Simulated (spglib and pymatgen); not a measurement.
**Ti3In4 structure problem**

```
CELL_PARAMETERS angstrom
      9.99403     0.00000     0.00000
      0.00000     9.99403     0.00000
      0.00000     0.00000     2.98865
ATOMIC_POSITIONS crystal
  Ti 0.17633 0.32367 0.50000
  Ti 0.82367 0.67633 0.50000
  Ti 0.67633 0.17633 0.50000
  Ti 0.32367 0.82367 0.50000
  Ti 0.50000 0.00000 0.00000
  Ti 0.00000 0.50000 0.00000
  In 0.44124 0.28796 0.00000
  In 0.55876 0.71204 0.00000
  In 0.71204 0.44124 0.00000
  In 0.28796 0.55876 0.00000
  In 0.94124 0.21204 0.00000
  In 0.05876 0.78796 0.00000
  In 0.21204 0.05876 0.00000
  In 0.78796 0.94124 0.00000
```

**Question.** Give the reciprocal lattice vectors (with 2π) and the volume of the Brillouin zone.

**Answer.** rows in 1/Å:
```
0.6287  0.0000  0.0000
0.0000  0.6287  0.0000
0.0000  0.0000  2.1023
```

Zone volume 0.8310 Å⁻³.

**Question.** Reduce the Γ-centred 4×4×11 Monkhorst–Pack mesh by symmetry and time reversal: how many points are left?

**Answer.** 36 of 176.

The structure is the DFT-relaxed one (GGA, GGA+U or r2SCAN) of Materials Project entry mp-20433. By spglib and pymatgen, symprec 0.01 Å.
